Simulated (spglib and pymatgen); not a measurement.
This cell was written in a non-standard basis with a shifted origin.

```cif
data_Nd4O26Te4W4
_chemical_formula_sum 'Nd4 O26 Te4 W4'
_space_group_name_H-M_alt 'P 1'
_space_group_IT_number 1
_cell_length_a 13.63228
_cell_length_b 6.73117
_cell_length_c 11.77324
_cell_angle_alpha 81.618
_cell_angle_beta 149.139
_cell_angle_gamma 99.073
loop_
_space_group_symop_operation_xyz
  'x, y, z'
loop_
_atom_site_label
_atom_site_type_symbol
_atom_site_fract_x
_atom_site_fract_y
_atom_site_fract_z
_atom_site_occupancy
Nd1 Nd 0.38426 0.68232 0.53062 1
Nd2 Nd 0.14176 0.28072 0.53742 1
Nd3 Nd 0.88316 0.81932 0.51542 1
Nd4 Nd 0.64066 0.41772 0.52222 1
O1 O 0.05916 0.84722 0.26282 1
O2 O 0.06006 0.89372 0.50432 1
O3 O 0.69206 0.47322 0.36362 1
O4 O 0.62506 0.04072 0.51642 1
O5 O 0.55406 0.39972 0.79122 1
O6 O 0.68096 0.77822 0.14662 1
O7 O 0.91196 0.53592 0.28002 1
O8 O 0.11296 0.56412 0.77282 1
O9 O 0.66636 0.66852 0.69352 1
O10 O 0.47086 0.70032 0.26162 1
O11 O 0.96576 0.25282 0.79002 1
O12 O 0.96486 0.20632 0.54852 1
O13 O 0.33286 0.62682 0.68922 1
O14 O 0.76296 0.22912 0.84182 1
O15 O 0.42646 0.06152 0.79452 1
O16 O 0.66446 0.84782 0.89782 1
O17 O 0.26196 0.87092 0.21102 1
O18 O 0.15806 0.37202 0.35192 1
O19 O 0.59846 0.03852 0.25832 1
O20 O 0.36046 0.25222 0.15502 1
O21 O 0.18036 0.97392 0.89052 1
O22 O 0.86686 0.72802 0.70092 1
O23 O 0.84456 0.12612 0.16232 1
O24 O 0.39986 0.05932 0.53642 1
O25 O 0.35856 0.43152 0.35932 1
O26 O 0.34396 0.32182 0.90622 1
Te1 Te 0.39966 0.80142 0.86282 1
Te2 Te 0.83346 0.87972 0.78872 1
Te3 Te 0.62526 0.29862 0.19002 1
Te4 Te 0.19146 0.22032 0.26412 1
W1 W 0.13126 0.29652 0.83192 1
W2 W 0.63556 0.16032 0.85202 1
W3 W 0.38936 0.93972 0.20082 1
W4 W 0.89366 0.80352 0.22092 1
```

Task: What is the symmetry of this crystal? Give space group, standard cell and sites.

Result: Triclinic, point group -1, Pearson symbol aP38; the primitive cell holds 38 atoms. Sites, in one of the equivalent choices of origin:

Space group P-1 (No. 2); a = 6.7312 Å, b = 6.9930 Å, c = 11.7732 Å, α = 90.58°, β = 98.38°, γ = 93.55°

```tsv
atom	site	symmetry	x	y	z
Nd	2i	1	0.2307	0.1293	0.1183
Nd	2i	1	0.6323	0.3718	0.3676
Te	2i	1	0.7514	0.3872	0.0508
Te	2i	1	0.1703	0.1790	0.4413
W	2i	1	0.1103	0.6231	0.2975
W	2i	1	0.2465	0.1188	0.8133
O	2i	1	0.5768	0.3204	0.1576
O	2i	1	0.1791	0.7505	0.4351
O	2i	1	0.0761	0.8321	0.1962
O	2i	1	0.7972	0.0467	0.3103
O	2i	1	0.8437	0.0476	0.0697
O	2i	1	0.0115	0.4140	0.1459
O	2i	1	0.0093	0.3874	0.3774
O	2i	1	0.7282	0.6685	0.0483
O	2i	1	0.2022	0.3480	0.7194
O	2i	1	0.3815	0.3461	0.5132
O	2i	1	0.5141	0.1005	0.8541
O	2i	1	0.3497	0.5416	0.2768
O	2i	1	0.3220	0.1456	0.3201
```

The structure is the DFT-relaxed one (GGA, GGA+U or r2SCAN) of Materials Project entry mp-554313. By spglib and pymatgen, symprec 0.01 Å.
